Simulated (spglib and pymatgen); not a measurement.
Space group P6₃/mmc (No. 194); a = b = 6.271 Å, c = 5.905 Å, α = β = 90.00°, γ = 120.00°

| atom | site | symmetry | x | y | z |
|---|---|---|---|---|---|
| Pr | 2c | -6m2 | 0.3333 | 0.6667 | 0.2500 |
| Ti | 2a | -3m. | 0.0000 | 0.0000 | 0.0000 |
| Ge | 6h | mm2 | 0.3956 | 0.1978 | 0.2500 |

Task: Generate every atomic position in the conventional cell.

Result: 10 atoms, in fractional coordinates:

```json
[
 {"atom": "Pr", "x": "0.3333", "y": "0.6667", "z": "0.2500"},
 {"atom": "Pr", "x": "0.6667", "y": "0.3333", "z": "0.7500"},
 {"atom": "Ti", "x": "0.0000", "y": "0.0000", "z": "0.0000"},
 {"atom": "Ti", "x": "0.0000", "y": "0.0000", "z": "0.5000"},
 {"atom": "Ge", "x": "0.1978", "y": "0.3956", "z": "0.7500"},
 {"atom": "Ge", "x": "0.1978", "y": "0.8022", "z": "0.7500"},
 {"atom": "Ge", "x": "0.3956", "y": "0.1978", "z": "0.2500"},
 {"atom": "Ge", "x": "0.6044", "y": "0.8022", "z": "0.7500"},
 {"atom": "Ge", "x": "0.8022", "y": "0.1978", "z": "0.2500"},
 {"atom": "Ge", "x": "0.8022", "y": "0.6044", "z": "0.2500"}
]
```

Coordinates from mp-1206304 of the Materials Project (computed, not measured). Analysis: spglib and pymatgen, 0.01 Å.
